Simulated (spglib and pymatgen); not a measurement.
Consider the following.

```cif
data_F6K3Rh
_chemical_formula_sum 'K3 Rh1 F6'
_space_group_name_H-M_alt 'P 1'
_space_group_IT_number 1
_cell_length_a 6.64725
_cell_length_b 6.69615
_cell_length_c 6.76102
_cell_angle_alpha 101.653
_cell_angle_beta 101.981
_cell_angle_gamma 106.015
loop_
_space_group_symop_operation_xyz
  'x, y, z'
loop_
_atom_site_label
_atom_site_type_symbol
_atom_site_fract_x
_atom_site_fract_y
_atom_site_fract_z
_atom_site_occupancy
K1 K 0.00000 0.00000 0.50000 1
K2 K 0.50000 0.00000 0.00000 1
K3 K 0.00000 0.50000 0.00000 1
Rh1 Rh 0.00000 0.00000 0.00000 1
F1 F 0.95155 0.22002 0.22132 1
F2 F 0.04845 0.77998 0.77868 1
F3 F 0.21440 0.93186 0.21491 1
F4 F 0.78560 0.06814 0.78509 1
F5 F 0.23135 0.22392 0.93177 1
F6 F 0.76865 0.77608 0.06823 1
```

Question: Find the space group, the conventional cell and the occupied Wyckoff positions.

Answer: Triclinic, point group -1, Pearson symbol aP10; the primitive cell holds 10 atoms. Sites, in one of the equivalent choices of origin:

Space group P-1 (No. 2); a = 6.647 Å, b = 6.696 Å, c = 6.761 Å, α = 101.65°, β = 101.98°, γ = 106.02°

```tsv
atom	site	symmetry	x	y	z
K	1b	-1	0.0000	0.0000	0.5000
K	1d	-1	0.5000	0.0000	0.0000
K	1c	-1	0.0000	0.5000	0.0000
Rh	1a	-1	0.0000	0.0000	0.0000
F	2i	1	0.9515	0.2200	0.2213
F	2i	1	0.2144	0.9319	0.2149
F	2i	1	0.2313	0.2239	0.9318
```

Structure: Materials Project mp-1236924, relaxed with DFT. (spglib and pymatgen; tolerance 0.01 Å.)
